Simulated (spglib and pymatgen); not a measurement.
Space group P-62m (No. 189); a = b = 7.453 Å, c = 3.931 Å, α = β = 90.00°, γ = 120.00°

| atom | site | symmetry | x | y | z |
|---|---|---|---|---|---|
| Dy | 3g | m2m | 0.4066 | 0.4066 | 0.5000 |
| In | 3f | m2m | 0.0000 | 0.2558 | 0.0000 |
| Rh | 1b | -62m | 0.0000 | 0.0000 | 0.5000 |
| Rh | 2c | -6.. | 0.3333 | 0.6667 | 0.0000 |

In a 2×2×2 supercell of the conventional cell, repeated periodically, the Rh atom at (0.0000, 0.0000, 0.5000) of the first cell is removed; no atom relaxes.

Task: What space group results, and how do the sites split?

Result: Hexagonal, point group -6m2 (order 12, from 12), Pearson symbol hP71. Sites in one of the equivalent settings:

Space group P-62m (No. 189); a = 14.9061 Å, b = 14.9061 Å, c = 7.8620 Å, α = 90.00°, β = 90.00°, γ = 120.00°

```json
[
 {"atom": "Dy", "site": "3f", "symmetry": "m2m", "x": "0.0000", "y": "0.2967", "z": "0.0000"},
 {"atom": "Dy", "site": "3g", "symmetry": "m2m", "x": "0.7033", "y": "0.7033", "z": "0.5000"},
 {"atom": "Dy", "site": "3f", "symmetry": "m2m", "x": "0.2033", "y": "0.2033", "z": "0.0000"},
 {"atom": "Dy", "site": "3g", "symmetry": "m2m", "x": "0.2033", "y": "0.2033", "z": "0.5000"},
 {"atom": "Dy", "site": "6j", "symmetry": "m..", "x": "0.2967", "y": "0.5000", "z": "0.0000"},
 {"atom": "Dy", "site": "6k", "symmetry": "m..", "x": "0.2967", "y": "0.5000", "z": "0.5000"},
 {"atom": "In", "site": "6i", "symmetry": "..m", "x": "0.8721", "y": "0.8721", "z": "0.2500"},
 {"atom": "In", "site": "6i", "symmetry": "..m", "x": "0.3721", "y": "0.3721", "z": "0.2500"},
 {"atom": "In", "site": "12l", "symmetry": "1", "x": "0.1279", "y": "0.5000", "z": "0.2500"},
 {"atom": "Rh", "site": "1b", "symmetry": "-62m", "x": "0.0000", "y": "0.0000", "z": "0.5000"},
 {"atom": "Rh", "site": "3f", "symmetry": "m2m", "x": "0.0000", "y": "0.5000", "z": "0.0000"},
 {"atom": "Rh", "site": "3g", "symmetry": "m2m", "x": "0.5000", "y": "0.5000", "z": "0.5000"},
 {"atom": "Rh", "site": "12l", "symmetry": "1", "x": "0.1667", "y": "0.3333", "z": "0.2500"},
 {"atom": "Rh", "site": "4h", "symmetry": "3..", "x": "0.3333", "y": "0.6667", "z": "0.2500"}
]
```

Structure: Materials Project mp-567588, relaxed with DFT. Analysis: spglib and pymatgen, 0.01 Å.
